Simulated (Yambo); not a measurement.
BSE-type run in Yambo on Ba2PCl (space group R-3m, No. 166) under isotropic strain of -3 % on all lattice vectors, at zero momentum.

Quantum ESPRESSO step (PBEsol, PseudoDojo standard norm-conserving files, scalar-relativistic):
```
&CONTROL
  calculation = 'nscf'
  pseudo_dir = './pseudo'
  outdir = './out'
/
&SYSTEM
  ibrav = 0
  nat = 4
  ntyp = 3
  ecutwfc = 58.0
  ecutrho = 232.0
  occupations = 'fixed'
  force_symmorphic = .true.
  nbnd = 73
/
&ELECTRONS
  conv_thr = 4e-09
  diago_full_acc = .true.
  diago_thr_init = 1e-08
/
ATOMIC_SPECIES
P 30.9738 P.upf
Cl 35.4500 Cl.upf
Ba 137.3270 Ba.upf
CELL_PARAMETERS angstrom
  2.224396792771   1.284256087091   7.221919913145
 -2.224396792771   1.284256087091   7.221919913145
 -0.000000000000  -2.568512174182   7.221919913145
ATOMIC_POSITIONS crystal
P   0.500000000000   0.500000000000   0.500000000000
Cl   0.000000000000   0.000000000000   0.000000000000
Ba   0.755910819000   0.755910819000   0.755910819000
Ba   0.244089181000   0.244089181000   0.244089181000
K_POINTS automatic
4 4 4 0 0 0
```

Yambo input:
```
rim_cut
optics
bse
bss
dipoles
em1s
RandQpts= 1000000
RandGvec= 1 Ry
FFTGvecs= 40 Ry
Chimod= "HARTREE"
BSKmod= "SEX"
BSEmod= "resonant"
BSSmod= "hs"
BSENGexx= 15 Ry
BSENGBlk= 4 Ry
% KfnQP_E
 0.94 | 1.0 | 1.0 |
%
% BSEQptR
 1 | 1 |
%
% BSEBands
 11 | 31 |
%
% BEnRange
 0.0 | 9.7 | eV
%
% BDmRange
 0.15 | 0.15 | eV
%
BEnSteps= 194
% BLongDir
 1.0 | 0.0 | 0.0 |
%
BSHayTrs= -0.02
BSSNEig= 24
WRbsWF
% BndsRnXs
 1 | 69 |
%
NGsBlkXs= 4 Ry
% LongDrXs
 1.0 | 1.0 | 1.0 |
%
```

From the report:

The dimension is k points × valence × conduction bands = 64 × 6 × 15 = 5760.
```
   [SLEPC] Approach                          : Krylov-Schur
   [SLEPC] Number of requested eigenvalues   :  24
   [SLEPC] Number of eigenvalues        [NEV]:  24
    [K] Dimension                                    :   5760
    [K] Bands                                        :  11  31
    [K] Exchange res                                 : yes
    [K] Correlation res                              : yes
    [K] W interaction is bare                        : no
    [K] RL vectors exchange                          :   833
    [K] RL vectors correlation                       :  117
    [W] Matrix size                                  :  117
    [W] Bands                                        :    1   69
    [W] Coulomb Cutoff                               : none
    [W] Hxc Kernel                                   : HARTREE
```

Geometry strained from the cell relaxed with PBEsol, atoms relaxed again.
